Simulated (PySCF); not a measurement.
Gas-phase reaction: 3 BF2 + 3 FO = 3 BF3 + O3

Method: PySCF energies plus ideal-gas RRHO corrections (1 bar). The comparison is the NASA 1993 polynomial table, which mixes measured and estimated data. After a fit of one offset per element over all species, the range-separated, M06-2X, PBE0/def2-QZVP and CCSD(T)/def2-TZVPP enthalpies, where run, lie to one side of the table for BF2 (+92 kJ/mol), O3 (+19 kJ/mol): a fault of the table's entry, another state or a shared error of the levels is possible; this was not checked at source. † marks an energy on the PBE0/def2-TZVP geometry and frequencies. MP2 freezes the core. Open shells (unrestricted): BF2 (multiplicity 2), FO (multiplicity 2); the rest are closed-shell singlets. Spin-orbit splitting is ignored; it lowers the true energy and changes the entropy of FO. For this reaction the table lies outside the span of B3LYP, CCSD(T), M06-2X, MP2, PBE0, r2SCAN, ωB97M-V, ωB97X-V in their largest bases here; which side is off was not settled. MP2 isn't extrapolated to the basis-set limit. Strong static correlation: O3. The table's entry may be an old estimate for BF2, FO (not checked at source).

MP2/def2-TZVPP† gives ΔH°(298 K) = -2227.0 kJ.

**Question.** What does ωB97X-V/def2-TZVP† give, and where does the table lie?

**Answer.** ωB97X-V/def2-TZVP†: -2004.3 kJ. Table: -1821.6 kJ.
